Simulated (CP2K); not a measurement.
CP2K is run on ZnF2 (P4_2/mnm, 6 atoms in the cell), and the run fails. The aim is a self-consistent single point with DFT PBE, GPW, DZVP-MOLOPT-SR-GTH basis, GTH-PBE potentials (GTH_POTENTIALS).

Cell that was meant: a = 4.7551 Å, b = 4.7551 Å, c = 3.1677 Å, α = 90.00°, β = 90.00°, γ = 90.00°.

Part of the input:

```
        NBUFFER 8
        BETA 1
      &END MIXING
    &KPOINTS
      SCHEME MONKHORST-PACK 7 7 10
      GAMMA_CENTERED T
    &END KPOINTS
```

Output (repeated stretches shortened):

```
 Possible matches for unknown subsection

 KPOINTS

   subsection PRINT in section %__ROOT__%FORCE_EVAL%DFT%SCF score:  107
   subsection PRINT in section %__ROOT__%FORCE_EVAL%DFT%XAS%SCF score:  107
   keyword LSHIFT in section %__ROOT__%FORCE_EVAL%DFT%SCF score:  105
   enum NONE in section %__ROOT__%FORCE_EVAL%DFT%SCF for keyword SCF_GUESS score:  105
   subsection OT in section %__ROOT__%FORCE_EVAL%DFT%SCF score:  105

 *******************************************************************************
 *   ___                                                                       *
 *  /   \                                                                      *
 * [ABORT]                                                                     *
 *  \___/                unknown subsection KPOINTS of section SCF             *
 *    |                                                                        *
 *  O/|                                                                        *
 * /| |                                                                        *
 * / \                                               input/input_parsing.F:192 *
 *******************************************************************************

 ===== Routine Calling Stack =====

            5 section_vals_parse
            4 section_vals_parse
            3 section_vals_parse
            2 section_vals_parse
            1 read_input
Abort(1) on node 0 (rank 0 in comm 0): application called MPI_Abort(MPI_COMM_WORLD, 1) - process 0
```

### Question
From the messages shown, name the fault and mend the input.

### Answer
The fault is a section without its end line. Sections nest, and the parser loses its place. To fix it, close the section. The program stopped before any SCF iteration.

The sound input it was made from differs as follows (other fixes are possible):
```diff
+    &END SCF
```

With that input, the run converged in 16 iterations: free energy E − TS -5937.8236 eV; top of the valence band (on the code's own zero) 0.68 eV; gap on the k-point mesh 3.48 eV; pressure 3.06 GPa; largest force (vector length) 0.301 eV/Å (DFT PBE, GPW, DZVP-MOLOPT-SR-GTH basis, GTH-PBE potentials (GTH_POTENTIALS)).

On the sound input: the starting cell comes from a database of computed structures (which also holds hypothetical and non-ambient phases and stackings), without a prior relaxation at this level. Its lattice was rescaled by a random factor within 2.5 % of one. Values carry the incompleteness of an atom-centred basis. With a pressure of about 3 GPa the cell is away from its equilibrium volume at this level.
